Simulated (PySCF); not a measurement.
Gas-phase reaction: 3 HBO2 + 3 H2 ⇌ 2 B(OH)3 + BH3

Method: PySCF energies plus ideal-gas RRHO corrections (1 bar). † marks an energy on the PBE0/def2-TZVP geometry and frequencies; other levels use their own. CCSD(T) freezes the core. 6-31G* has spherical d functions here. All species are closed-shell singlets. B3LYP is the form with VWN-RPA correlation. CCSD(T) isn't extrapolated to the basis-set limit.

| level | ΔH°(298 K), kJ |
|---|---|
| B3LYP/def2-TZVP† | ___ |
| BLYP/def2-TZVP† | -150 |
| CCSD(T)/def2-SVP† | -236 |
| CCSD(T)/def2-TZVPP† | -271 |
| HF/6-31G* | -297 |
| M06-2X/def2-TZVP† | -274 |
| PBE/def2-SVP | ___ |
| PBE/def2-TZVP† | -217 |
| PBE0/def2-QZVP† | -289 |
| r2SCAN/def2-TZVP† | ___ |
| ωB97M-V/def2-TZVP† | ___ |

Some entries are withheld; supply them.


- B3LYP/def2-TZVP†, ΔH°(298 K), kJ: -219
- PBE/def2-SVP, ΔH°(298 K), kJ: -231
- r2SCAN/def2-TZVP†, ΔH°(298 K), kJ: -254
- ωB97M-V/def2-TZVP†, ΔH°(298 K), kJ: -262
